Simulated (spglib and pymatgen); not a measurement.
Space group Pnma (No. 62); a = 9.712 Å, b = 3.195 Å, c = 11.320 Å, α = 90.00°, β = 90.00°, γ = 90.00°

| atom | site | symmetry | x | y | z |
|---|---|---|---|---|---|
| Sr | 4c | .m. | 0.2452 | 0.7500 | 0.3466 |
| Sc | 4c | .m. | 0.0703 | 0.7500 | 0.1101 |
| Sc | 4c | .m. | 0.4216 | 0.2500 | 0.1063 |
| O | 4c | .m. | 0.0210 | 0.2500 | 0.7168 |
| O | 4c | .m. | 0.4258 | 0.2500 | 0.4261 |
| O | 4c | .m. | 0.1169 | 0.2500 | 0.4798 |
| O | 4c | .m. | 0.2081 | 0.2500 | 0.1601 |

Q: Generate every atomic position in the conventional cell.

A: 28 atoms, in fractional coordinates:

| atom | x | y | z |
|---|---|---|---|
| Sr | 0.2452 | 0.7500 | 0.3466 |
| Sr | 0.2548 | 0.2500 | 0.8466 |
| Sr | 0.7452 | 0.7500 | 0.1534 |
| Sr | 0.7548 | 0.2500 | 0.6534 |
| Sc | 0.0703 | 0.7500 | 0.1101 |
| Sc | 0.4297 | 0.2500 | 0.6101 |
| Sc | 0.5703 | 0.7500 | 0.3899 |
| Sc | 0.9297 | 0.2500 | 0.8899 |
| Sc | 0.0784 | 0.7500 | 0.6063 |
| Sc | 0.4216 | 0.2500 | 0.1063 |
| Sc | 0.5784 | 0.7500 | 0.8937 |
| Sc | 0.9216 | 0.2500 | 0.3937 |
| O | 0.0210 | 0.2500 | 0.7168 |
| O | 0.4790 | 0.7500 | 0.2168 |
| O | 0.5210 | 0.2500 | 0.7832 |
| O | 0.9790 | 0.7500 | 0.2832 |
| O | 0.0742 | 0.7500 | 0.9261 |
| O | 0.4258 | 0.2500 | 0.4261 |
| O | 0.5742 | 0.7500 | 0.5739 |
| O | 0.9258 | 0.2500 | 0.0739 |
| O | 0.1169 | 0.2500 | 0.4798 |
| O | 0.3831 | 0.7500 | 0.9798 |
| O | 0.6169 | 0.2500 | 0.0202 |
| O | 0.8831 | 0.7500 | 0.5202 |
| O | 0.2081 | 0.2500 | 0.1601 |
| O | 0.2919 | 0.7500 | 0.6601 |
| O | 0.7081 | 0.2500 | 0.3399 |
| O | 0.7919 | 0.7500 | 0.8399 |

Coordinates from mp-770771 of the Materials Project (computed, not measured). Worked out with spglib and pymatgen to 0.01 Å.
